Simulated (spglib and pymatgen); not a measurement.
**SmSnIr: a form to analyse**

SmSnIr: hexagonal, a = 7.4001 Å, b = 7.4001 Å, c = 4.1424 Å, α = 90.00°, β = 90.00°, γ = 120.00°.

**Question.** Compute d for (113) and (-1 3 -2) and their interplanar angle.

**Answer.** d(113) = 1.294 Å, d(-1 3 -2) = 1.574 Å, angle between normals 124.3°; both lie in the zone [-11 -1 4].

**Question.** Give the spacings of the planes (332) and (-2 3 1) and the angle between them.

**Answer.** d(332) = 1.060 Å, d(-2 3 1) = 2.091 Å, angle between normals 59.9°; both lie in the zone [-3 -7 15].

**Question.** Give the spacings of the planes (-2 2 1) and (3 1 -1) and the angle between them.

**Answer.** d(-2 2 1) = 2.535 Å, d(3 1 -1) = 1.633 Å, angle between normals 116.3°; both lie in the zone [-3 1 -8].

Coordinates from mp-1206857 of the Materials Project (computed, not measured). Analysis: spglib and pymatgen, 0.01 Å.
